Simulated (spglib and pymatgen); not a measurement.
**YSnRh structure problem**

The cell below is in an arbitrary setting: basis, origin, orientation and order of atoms are not standard.

```yaml
crystal:
  lattice:
    - [3.79383, 6.57110, 0.00000]
    - [-3.79383, 6.57110, 3.78673]
    - [3.79383, 6.57110, 3.78673]
  atoms:
    - { symbol: Rh, position: [0.61923, 0.51512, 0.81943] }
    - { symbol: Rh, position: [0.95256, 0.18179, 0.15277] }
    - { symbol: Rh, position: [0.78589, 0.84846, 0.98610] }
    - { symbol: Sn, position: [0.54867, 0.84846, 0.48610] }
    - { symbol: Sn, position: [0.28589, 0.11124, 0.22332] }
    - { symbol: Sn, position: [0.02311, 0.58568, 0.74888] }
    - { symbol: Y, position: [0.38024, 0.84846, 0.98610] }
    - { symbol: Y, position: [0.19154, 0.25411, 0.58045] }
    - { symbol: Y, position: [0.78589, 0.44281, 0.39175] }
```

Problem. Reduce this cell to its standard setting and name the space group.

Solution. Hexagonal, point group -6m2, Pearson symbol hP9; the primitive cell holds 9 atoms. Sites, in one of the equivalent choices of origin:

Space group P-62m (No. 189); a = 7.588 Å, b = 7.588 Å, c = 3.787 Å, α = 90.00°, β = 90.00°, γ = 120.00°

| atom | site | symmetry | x | y | z |
|---|---|---|---|---|---|
| Y | 3g | m2m | 0.5943 | 0.5943 | 0.5000 |
| Sn | 3f | m2m | 0.2628 | 0.2628 | 0.0000 |
| Rh | 2c | -6.. | 0.3333 | 0.6667 | 0.0000 |
| Rh | 1b | -62m | 0.0000 | 0.0000 | 0.5000 |

Coordinates from mp-1078827 of the Materials Project (computed, not measured). (spglib and pymatgen; tolerance 0.01 Å.)
